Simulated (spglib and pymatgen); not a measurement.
```cif
data_Fe4O16S4
_chemical_formula_sum 'Fe4 S4 O16'
_space_group_name_H-M_alt 'Cmcm'
_space_group_IT_number 63
_space_group_name_Hall '-C 2c 2'
_cell_length_a 5.27252
_cell_length_b 7.95104
_cell_length_c 6.52226
_cell_angle_alpha 90.000
_cell_angle_beta 90.000
_cell_angle_gamma 90.000
loop_
_space_group_symop_operation_xyz
  'x, y, z'
  '-x, -y, -z'
  '-x, -y, z+1/2'
  'x, y, -z+1/2'
  'x, -y, -z'
  '-x, y, z'
  '-x, y, -z+1/2'
  'x, -y, z+1/2'
  'x+1/2, y+1/2, z'
  '-x+1/2, -y+1/2, -z'
  '-x+1/2, -y+1/2, z+1/2'
  'x+1/2, y+1/2, -z+1/2'
  'x+1/2, -y+1/2, -z'
  '-x+1/2, y+1/2, z'
  '-x+1/2, y+1/2, -z+1/2'
  'x+1/2, -y+1/2, z+1/2'
loop_
_atom_site_label
_atom_site_type_symbol
_atom_site_symmetry_multiplicity
_atom_site_Wyckoff_symbol
_atom_site_fract_x
_atom_site_fract_y
_atom_site_fract_z
_atom_site_occupancy
Fe1 Fe 4 a 0.00000 0.00000 0.00000 1
S1 S 4 c 0.00000 0.34961 0.25000 1
O1 O 8 g 0.23099 0.45808 0.25000 1
O2 O 8 f 0.00000 0.24799 0.06364 1
```

### Question
Do the factor-group analysis of the Γ-point phonons.

### Answer
Point group mmm, 12 atoms in the primitive cell, 36 modes. Γ = 5Ag + 4B1g + 2B2g + 4B3g + 3Au + 6B1u + 7B2u + 5B3u. Acoustic: B1u + B2u + B3u. IR active: 5B1u + 6B2u + 4B3u. Raman active: 5Ag + 4B1g + 2B2g + 4B3g. Silent: 3Au. (Labels as in phonopy's character tables, standard setting.)

The structure is the DFT-relaxed one (GGA, GGA+U or r2SCAN) of Materials Project entry mp-19112. (spglib and pymatgen; tolerance 0.01 Å.)
